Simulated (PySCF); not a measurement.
Gas-phase reaction: Si2O2 + O2 + 6 Si(OH)4 = 4 Si2O(OH)6

Energies from PySCF (xtb for GFN2), thermal terms from the rigid-rotor harmonic-oscillator model, ideal gas at 1 bar. † marks an energy on the PBE0/def2-TZVP geometry and frequencies; other levels use their own. MP2 freezes the core. 6-31G* has spherical d functions here. Open shells (unrestricted): O2 (multiplicity 3); the rest are closed-shell singlets. GFN2 has no spin-polarisation term. B3LYP is the form with VWN-RPA correlation. No R ln 2 is added for the mirror-image form of Si2O(OH)6. Si2O2, Si2O(OH)6: computed as isolated molecules; such fragments, hydroxides, amides, oligomers or adducts are transient or little studied in the gas. MP2 isn't extrapolated to the basis-set limit; its ΔH°(298 K) is -1373.4 kJ in def2-SVP and -1431.2 kJ in def2-TZVPP. The harmonic model lacks anharmonicity and excited electronic states, which grow with temperature; levels with a mode under 35 cm⁻¹ are left out. Internal rotation in Si(OH)4, Si2O(OH)6 is treated as a harmonic vibration of one conformer, which makes the entropy rough.

ΔH° and ΔS° at 298 K: B3LYP/def2-TZVP† -1278 kJ, -644 J/K; BLYP/def2-TZVP† -1184 kJ, -644 J/K; GFN2-xTB -1666 kJ, -615 J/K; HF/6-31G* -1295 kJ, -633 J/K; MP2/def2-SVP† -1373 kJ, -644 J/K.

With the heat capacities included, give log10 K (1 bar) at 600, 1000, 1200, 1400, 2000 K from B3LYP/def2-TZVP†, BLYP/def2-TZVP†, GFN2-xTB, HF/6-31G*, MP2/def2-SVP†.


```
T (K)  B3LYP/def2-TZVP†  BLYP/def2-TZVP†  GFN2-xTB  HF/6-31G*  MP2/def2-SVP†
-----  ----------------  ---------------  --------  ---------  -------------
600                77.9             69.7     113.3       80.0           86.2
1000               34.0             29.1      56.0       35.6           39.0
1200               23.2             19.1      41.8       24.6           27.4
1400               15.6             12.1      31.8       16.9           19.1
2000                2.1             -0.4      14.0        3.2            4.6
```
